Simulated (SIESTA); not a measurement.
SIESTA 5.4.2, DFT, PBE, numerical atomic orbitals DZP, PseudoDojo PBE standard norm-conserving (rewritten from UPF to PSML): Li2MgGeO4, atoms displaced (from the phase in space group 31, mp-1210797) (Li4O8Mg2Ge2), 16 atoms. Basis and mesh were picked for this test and aren't claimed converged.

| Quantity | Result |
|---|---|
| cell | 6.29, 5.47, 4.98 Å; 90, 90, 90° |
| distance to the nearest atom | 1.72 to 1.98 Å |
| task | scf |
| k mesh | 4×4×4 |
| PAO.BasisSize | DZP |
| PAO.EnergyShift | 0.01 Ry |
| ElectronicTemperature | 300 K |
| MaxSCFIterations | 200 |
| SCF.Mixer.Method | Pulay |
| SCF.Mixer.Weight | 0.25 |
| SCF.Mixer.History | 6 |
| SCF.DM.Tolerance | 0.0001 |
| PAO.Polarization.NonPerturbative | true |
| Diag.ParallelOverK | true |
| SolutionMethod | diagon (default) |
| Diag.Algorithm | Divide-and-Conquer (default) |
| SCF.Mix | Hamiltonian (default) |
| SCF.H.Tolerance | 0.001 eV (default) |
| SCF.Mixer.Variant | stable (default) |
| k-points (reference run) | 44 |
| basis orbitals (reference run) | 182 |
| electrons (reference run) | 108 |
| real-space mesh (reference run) | 96×90×80 |

```xyz
16
Lattice="6.2858 0.0000 0.0000 0.0000 5.4652 0.0000 0.0000 0.0000 4.9791" Properties=species:S:1:pos:R:3 pbc="T T T"
Li     4.7235     4.5362     2.4219
Li     4.7353     0.9179     0.0246
Li     1.5883     4.5778     2.5709
Li     1.5617     0.9380     0.0139
O      6.2524     2.0358     4.4551
O      3.0965     3.4619     1.9858
O      4.8251     4.5697     4.4286
O      4.5667     0.9626     1.9460
O      1.4324     4.5427     4.4986
O      1.6297     0.9607     1.9179
O      6.2689     3.6809     1.8040
O      3.1768     1.7783     4.2980
Mg     6.2594     1.8610     2.4617
Mg     3.1334     3.6498     4.9629
Ge     0.0014     3.6626     0.0191
Ge     3.1154     1.7648     2.4946
```

Differences are taken against the run with MeshCutoff = 600 Ry; no run here is proven converged. Each setting ran once; only counts and results are compared.

Settings tried, all else as in the reference:
- MeshCutoff = 100 Ry
- MeshCutoff = 200 Ry
- MeshCutoff = 300 Ry
- MeshCutoff = 150 Ry
- MeshCutoff = 400 Ry

Sort the settings: which keep to the reference within 1.0 meV/atom in energy, 10 meV/Å in forces (largest component), 0.050 GPa in pressure, and which don't?

No setting is clearly within it. Outside: MeshCutoff = 400 Ry; MeshCutoff = 300 Ry; MeshCutoff = 200 Ry; MeshCutoff = 150 Ry; MeshCutoff = 100 Ry.

```
setting                  mesh  energy against the reference  difference in forces (largest component)  difference in pressure
-------------------  --------  ----------------------------  ----------------------------------------  ----------------------
the reference        96×90×80                             —                                         —                       —
MeshCutoff = 400 Ry  80×72×60                −0.40 meV/atom                                  30 meV/Å              0.0077 GPa
MeshCutoff = 300 Ry  72×60×54                −0.99 meV/atom                                  51 meV/Å               0.018 GPa
MeshCutoff = 200 Ry  54×48×48                 −3.9 meV/atom                                 120 meV/Å                0.11 GPa
MeshCutoff = 150 Ry  48×48×40                 −7.3 meV/atom                                 190 meV/Å                0.19 GPa
MeshCutoff = 100 Ry  40×36×30                  −34 meV/atom                                 330 meV/Å                0.85 GPa
```

Total energies are compared here; the mesh comes in steps, so neighbouring cutoffs can share one. The tolerance is a choice made for this comparison.
